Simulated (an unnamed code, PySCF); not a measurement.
Reaction (SMILES): C[Si](F)(F)F [trifluoro(methyl)silane] → [CH3] (CH3) + F[Si](F)F (the C-Si bond at the site shown breaks; other sites are not compared here)
Each molecule is optimised on its own at B3LYP-D3(BJ)/def2-TZVP (unnamed code). Frequencies are from the unnamed code or PySCF.

Property: bond dissociation energy (enthalpy at 298 K, with B3LYP-D3(BJ) rigid-rotor harmonic-oscillator terms), in kcal/mol. Cores are frozen in the correlated levels unless marked. UHF or UKS for open shells. Spin-orbit coupling is left out. No relativistic terms. Basis-set limits of correlation are two-point, X^-3; Hartree-Fock from the larger set. The bracket is a focal-point correction in the basis named.

RI-MP2/CBS(cc-pV(T+d)Z,cc-pV(Q+d)Z)+[CCSD(T)-MP2]/cc-pV(T+d)Z (unnamed code) gives 103.5 kcal/mol.

**Question.** Another calculation gave 97.9 kcal/mol. Which level was it?
A) B97M-V/def2-TZVPD (unnamed code)
B) HSE06/def2-TZVPD (unnamed code)
C) r2SCAN/def2-TZVPD (unnamed code)
D) BLYP/def2-TZVPD (unnamed code)

**Answer.** B, HSE06/def2-TZVPD (unnamed code). The others give 91.3 (BLYP), 94.7 (r2SCAN), 102.4 (B97M-V) kcal/mol.
